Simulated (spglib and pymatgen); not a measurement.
```cif
data_H8O20Si4Zn8
_chemical_formula_sum 'Zn8 Si4 H8 O20'
_space_group_name_H-M_alt 'Pnn2'
_space_group_IT_number 34
_space_group_name_Hall 'P 2 -2n'
_cell_length_a 8.38296
_cell_length_b 10.73194
_cell_length_c 5.19860
_cell_angle_alpha 90.000
_cell_angle_beta 90.000
_cell_angle_gamma 90.000
loop_
_space_group_symop_operation_xyz
  'x, y, z'
  '-x, -y, z'
  '-x+1/2, y+1/2, z+1/2'
  'x+1/2, -y+1/2, z+1/2'
loop_
_atom_site_label
_atom_site_type_symbol
_atom_site_symmetry_multiplicity
_atom_site_Wyckoff_symbol
_atom_site_fract_x
_atom_site_fract_y
_atom_site_fract_z
_atom_site_occupancy
Zn1 Zn 4 c 0.23860 0.14660 0.99870 1
Zn2 Zn 4 c 0.33100 0.32690 0.49060 1
Si1 Si 4 c 0.03080 0.14620 0.50450 1
H1 H 4 c 0.62670 0.03720 0.16920 1
H2 H 4 c 0.04580 0.56220 0.08090 1
O1 O 4 c 0.20440 0.18490 0.62950 1
O2 O 4 c 0.38550 0.27340 0.13680 1
O3 O 4 c 0.03330 0.16740 0.19220 1
O4 O 4 c 0.69520 0.02730 0.01790 1
O5 O 2 a 0.00000 0.00000 0.58690 1
O6 O 2 b 0.50000 0.00000 0.46520 1
```

### Question
How many optical modes are there at Γ, of which symmetry, and which show in IR and Raman spectra?

### Answer
Point group mm2, 40 atoms in the primitive cell, 120 modes. Γ = 29A1 + 29A2 + 31B1 + 31B2. Acoustic: A1 + B1 + B2. IR active: 28A1 + 30B1 + 30B2. Raman active: 28A1 + 29A2 + 30B1 + 30B2. Silent: none. (Labels as in phonopy's character tables, standard setting.)

### Question
Which tensor components does the point group allow?

### Answer
- Point group: mm2
- Centre of inversion: no
- Chiral (Sohncke) group: no
- Spontaneous polarisation: allowed, components z
- Dielectric tensor: 3 independent; non-zero ε11, ε22, ε33
- Piezoelectric tensor: 5 independent; non-zero d15, d24, d31, d32, d33
- Elastic tensor: 9 independent; non-zero C11, C12, C13, C22, C23, C33, C44, C55, C66

(Cartesian frame: a along x, b in the xy plane; Voigt indices.)

Structure: Materials Project mp-1203942, relaxed with DFT. Analysis: spglib and pymatgen, 0.01 Å.
